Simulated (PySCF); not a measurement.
Gas-phase reaction: PH3 + HPO2 → 2 PH2 + O2

Method: PySCF energies (xtb for GFN2) plus ideal-gas RRHO corrections (1 bar). † marks an energy on the PBE0/def2-TZVP geometry and frequencies; other levels use their own. 6-31G* has spherical d functions here. Open shells (unrestricted): PH2 (multiplicity 2), O2 (multiplicity 3); the rest are closed-shell singlets. GFN2 has no spin-polarisation term. B3LYP is the form with VWN-RPA correlation. HPO2, PH2: computed as isolated molecules; such fragments, hydroxides, amides, oligomers or adducts are transient or little studied in the gas. The harmonic model lacks anharmonicity and excited electronic states, which grow with temperature; levels with a mode under 35 cm⁻¹ are left out. Internal rotation in HPO2 is treated as a harmonic vibration of one conformer, which makes the entropy rough.

ΔH° and ΔS° at 298 K: B3LYP/6-31G* 595 kJ, 158 J/K; GFN2-xTB 1000 kJ, 158 J/K; HF/def2-TZVP† 516 kJ, 158 J/K; M06-2X/def2-TZVP† 701 kJ, 158 J/K.

**Question.** With the heat capacities included, give log10 K (1 bar) at 500, 1000, 1600, 2000, 2500 K from B3LYP/6-31G*, GFN2-xTB, HF/def2-TZVP†, M06-2X/def2-TZVP†.

**Answer.** 
| T (K) | B3LYP/6-31G* | GFN2-xTB | HF/def2-TZVP† | M06-2X/def2-TZVP† |
|---|---|---|---|---|
| 500 | -53.8 | -96.2 | -45.6 | -64.9 |
| 1000 | -22.7 | -43.9 | -18.6 | -28.2 |
| 1600 | -11.1 | -24.4 | -8.6 | -14.6 |
| 2000 | -7.3 | -17.9 | -5.3 | -10.1 |
| 2500 | -4.3 | -12.8 | -2.6 | -6.5 |
